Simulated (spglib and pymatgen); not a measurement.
## Rb2TlAgF6 in Fm-3m

```cif
data_Ag4F24Rb8Tl4
_chemical_formula_sum 'Rb8 Tl4 Ag4 F24'
_space_group_name_H-M_alt 'Fm-3m'
_space_group_IT_number 225
_space_group_name_Hall '-F 4 2 3'
_cell_length_a 9.22079
_cell_length_b 9.22079
_cell_length_c 9.22079
_cell_angle_alpha 90.000
_cell_angle_beta 90.000
_cell_angle_gamma 90.000
loop_
_atom_site_label
_atom_site_type_symbol
_atom_site_symmetry_multiplicity
_atom_site_Wyckoff_symbol
_atom_site_fract_x
_atom_site_fract_y
_atom_site_fract_z
_atom_site_occupancy
Rb1 Rb 8 c 0.25000 0.25000 0.25000 1
Tl1 Tl 4 a 0.00000 0.00000 0.00000 1
Ag1 Ag 4 b 0.50000 0.50000 0.50000 1
F1 F 24 e 0.00000 0.00000 0.24008 1
```

Problem. Decompose the zone-centre vibrations into irreducible representations and say which are IR or Raman active.

Solution. Point group m-3m, 10 atoms in the primitive cell, 30 modes. Γ = A1g + Eg + T1g + 2T2g + 5T1u + T2u. Acoustic: T1u. IR active: 4T1u. Raman active: A1g + Eg + 2T2g. Silent: T1g + T2u. (Labels as in phonopy's character tables, standard setting.)

Problem. Can this crystal be polar, piezoelectric or chiral, and how many independent tensor components has it?

Solution. 
```
Property                                                                               Result
------------------------  -------------------------------------------------------------------
Point group                                                                              m-3m
Centre of inversion                                                                       yes
Chiral (Sohncke) group                                                                     no
Spontaneous polarisation                                                            forbidden
Dielectric tensor                                       1 independent; non-zero ε11, ε22, ε33
Piezoelectric tensor                                                                 all zero
Elastic tensor            3 independent; non-zero C11, C12, C13, C22, C23, C33, C44, C55, C66
```

(Cartesian frame: a along x, b in the xy plane; Voigt indices.)

Structure: Materials Project mp-1110598, relaxed with DFT. Worked out with spglib and pymatgen to 0.01 Å.
